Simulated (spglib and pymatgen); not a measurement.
Space group Pnma (No. 62); a = 11.7046 Å, b = 4.0364 Å, c = 10.2185 Å, α = β = γ = 90.00°

| atom | site | symmetry | x | y | z |
|---|---|---|---|---|---|
| Sc | 4c | .m. | 0.4787 | 0.2500 | 0.3763 |
| Sc | 4c | .m. | 0.4008 | 0.2500 | 0.0800 |
| Sc | 4c | .m. | 0.1989 | 0.2500 | 0.3418 |
| Si | 4c | .m. | 0.1754 | 0.2500 | 0.9838 |
| Si | 4c | .m. | 0.1560 | 0.2500 | 0.7532 |
| Si | 4c | .m. | 0.0427 | 0.7500 | 0.3107 |
| Pt | 4c | .m. | 0.1786 | 0.7500 | 0.1136 |

**Question.** List the spots of the zero-order Laue zone for the beam along [210].

**Answer.** one of each Friedel pair, out to 0.78 1/Å (kinematic intensities, thin crystal, no double diffraction; above 0.5 % of the strongest):

```
hkl      g (1/Å)  d (Å)  I (%)
-------  -------  -----  -----
002        0.196  5.109    1.4
004        0.391  2.555    100
1 -2 1     0.512  1.952    3.3
1 -2 -1    0.512  1.952    3.3
1 -2 2     0.540  1.853     11
1 -2 -2    0.540  1.853     11
006        0.587  1.703    3.3
1 -2 4     0.637  1.569     18
1 -2 -4    0.637  1.569     18
1 -2 5     0.702  1.425    8.2
1 -2 -5    0.702  1.425    8.2
1 -2 6     0.773  1.294     13
1 -2 -6    0.773  1.294     13
008        0.783  1.277     24
```

Coordinates from mp-1194390 of the Materials Project (computed, not measured). By spglib and pymatgen, symprec 0.01 Å.
